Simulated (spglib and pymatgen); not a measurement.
# Nd$_{2}$Ni$_{12}$P$_{5}$: one structure

This cell was written in a non-standard basis with a shifted origin.

```cif
data_Nd4Ni24P10
_chemical_formula_sum 'Nd4 Ni24 P10'
_space_group_name_H-M_alt 'P 1'
_space_group_IT_number 1
_cell_length_a 19.63225
_cell_length_b 13.52993
_cell_length_c 3.65022
_cell_angle_alpha 105.652
_cell_angle_beta 100.715
_cell_angle_gamma 31.611
loop_
_space_group_symop_operation_xyz
  'x, y, z'
loop_
_atom_site_label
_atom_site_type_symbol
_atom_site_fract_x
_atom_site_fract_y
_atom_site_fract_z
_atom_site_occupancy
Nd1 Nd 0.30749 0.23123 0.72777 1
Nd2 Nd 0.78159 0.88613 0.35677 1
Nd3 Nd 0.34039 0.69333 0.22277 1
Nd4 Nd 0.81449 0.34823 0.85177 1
Ni1 Ni 0.47879 0.86343 0.03127 1
Ni2 Ni 0.62249 0.93193 0.74347 1
Ni3 Ni 0.34769 0.44163 0.97837 1
Ni4 Ni 0.21789 0.99723 0.90417 1
Ni5 Ni 0.35919 0.90933 0.45757 1
Ni6 Ni 0.04999 0.15043 0.38947 1
Ni7 Ni 0.05459 0.95533 0.19897 1
Ni8 Ni 0.06739 0.62413 0.38057 1
Ni9 Ni 0.76279 0.67013 0.12197 1
Ni10 Ni 0.99649 0.90603 0.59157 1
Ni11 Ni 0.13239 0.23253 0.55397 1
Ni12 Ni 0.98959 0.34693 0.02557 1
Ni13 Ni 0.63919 0.22163 0.04987 1
Ni14 Ni 0.64319 0.71603 0.54827 1
Ni15 Ni 0.07199 0.42903 0.19007 1
Ni16 Ni 0.46519 0.18993 0.34417 1
Ni17 Ni 0.21849 0.69393 0.60147 1
Ni18 Ni 0.77429 0.13783 0.60117 1
Ni19 Ni 0.49949 0.64753 0.83607 1
Ni20 Ni 0.65679 0.38953 0.23537 1
Ni21 Ni 0.12549 0.67343 0.98797 1
Ni22 Ni 0.90409 0.58223 0.67537 1
Ni23 Ni 0.90349 0.88553 0.97807 1
Ni24 Ni 0.48279 0.35783 0.52967 1
P1 P 0.24939 0.48953 0.42797 1
P2 P 0.56889 0.65283 0.41077 1
P3 P 0.11059 0.98053 0.78017 1
P4 P 0.55309 0.92663 0.16877 1
P5 P 0.01139 0.59893 0.79937 1
P6 P 0.86109 0.47333 0.52347 1
P7 P 0.55399 0.17543 0.91847 1
P8 P 0.87259 0.08993 0.15157 1
P9 P 0.56799 0.40403 0.66107 1
P10 P 0.26089 0.10613 0.05607 1
```

Question: What is the symmetry of this crystal? Give space group, standard cell and sites.

Answer: Monoclinic, point group 2/m, Pearson symbol mP38; the primitive cell holds 38 atoms. Sites, in one of the equivalent choices of origin:

Space group P2₁/m (No. 11); a = 10.773 Å, b = 3.650 Å, c = 13.028 Å, α = γ = 90.00°, β = 107.91°

| atom | site | symmetry | x | y | z |
|---|---|---|---|---|---|
| Nd | 2e | m | 0.2794 | 0.2500 | 0.3170 |
| Nd | 2e | m | 0.2465 | 0.2500 | 0.8120 |
| Ni | 2e | m | 0.1569 | 0.7500 | 0.1356 |
| Ni | 2e | m | 0.2867 | 0.2500 | 0.5614 |
| Ni | 2e | m | 0.0714 | 0.2500 | 0.9858 |
| Ni | 2e | m | 0.0645 | 0.2500 | 0.5518 |
| Ni | 2e | m | 0.5958 | 0.2500 | 0.3044 |
| Ni | 2e | m | 0.4178 | 0.7500 | 0.0085 |
| Ni | 2e | m | 0.5782 | 0.2500 | 0.4899 |
| Ni | 2e | m | 0.2982 | 0.2500 | 0.0822 |
| Ni | 2e | m | 0.0064 | 0.7500 | 0.6592 |
| Ni | 2e | m | 0.1575 | 0.7500 | 0.4383 |
| Ni | 2e | m | 0.9890 | 0.2500 | 0.1503 |
| Ni | 2e | m | 0.4385 | 0.7500 | 0.2037 |
| P | 2e | m | 0.5079 | 0.2500 | 0.1290 |
| P | 2e | m | 0.8001 | 0.2500 | 0.0163 |
| P | 2e | m | 0.4930 | 0.2500 | 0.6213 |
| P | 2e | m | 0.8116 | 0.2500 | 0.3882 |
| P | 2e | m | 0.0496 | 0.7500 | 0.2596 |

Coordinates from mp-1210070 of the Materials Project (computed, not measured). By spglib and pymatgen, symprec 0.01 Å.
